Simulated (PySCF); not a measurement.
Gas-phase reaction: Zn + NH2 + 2 O2 = Zn(OH)2 + NO2

Method: PySCF energies (xtb for GFN2) plus ideal-gas RRHO corrections (1 bar). † marks an energy on the PBE0/def2-TZVP geometry and frequencies; other levels use their own. MP2 freezes the core. 6-31G* has spherical d functions here. Open shells (unrestricted): NH2 (multiplicity 2), O2 (multiplicity 3), NO2 (multiplicity 2); the rest are closed-shell singlets. GFN2 has no spin-polarisation term. B3LYP is the form with VWN-RPA correlation. Zn: all electrons, no relativistic terms. Zn(OH)2: computed as isolated molecules; such fragments, hydroxides, amides, oligomers or adducts are transient or little studied in the gas. MP2 isn't extrapolated to the basis-set limit. Warning, point group unlike the PBE0 one: Zn(OH)2 (GFN2-xTB).

```
level              ΔH°(298 K), kJ
-----------------  --------------
B3LYP/6-31G*                    ?
B3LYP/def2-TZVP†             -595
BLYP/def2-TZVP†              -600
GFN2-xTB                    -1158
M06-2X/def2-TZVP†            -637
MP2/def2-SVP†                   ?
MP2/def2-TZVPP†              -730
PBE0/def2-QZVP†              -639
PBE0/def2-SVP†                  ?
r2SCAN/def2-TZVP†               ?
LDA/def2-TZVP†               -796
```

Problem. Fill in the missing entries.

Solution. 
- B3LYP/6-31G*, ΔH°(298 K), kJ: -669
- MP2/def2-SVP†, ΔH°(298 K), kJ: -663
- PBE0/def2-SVP†, ΔH°(298 K), kJ: -611
- r2SCAN/def2-TZVP†, ΔH°(298 K), kJ: -639
